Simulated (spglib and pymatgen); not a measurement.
Space group Cmcm (No. 63); a = 3.303 Å, b = 10.055 Å, c = 3.729 Å, α = β = γ = 90.00°

```csv
atom,site,symmetry,x,y,z
Hf,4c,m2m,0.0000,0.1510,0.7500
Be,4c,m2m,0.0000,0.5603,0.2500
```

Question: How many optical modes are there at Γ, of which symmetry, and which show in IR and Raman spectra?

Answer: Point group mmm, 4 atoms in the primitive cell, 12 modes. Γ = 2Ag + 2B1g + 2B3g + 2B1u + 2B2u + 2B3u. Acoustic: B1u + B2u + B3u. IR active: B1u + B2u + B3u. Raman active: 2Ag + 2B1g + 2B3g. Silent: none. (Labels as in phonopy's character tables, standard setting.)

Coordinates from mp-1018057 of the Materials Project (computed, not measured). By spglib and pymatgen, symprec 0.01 Å.
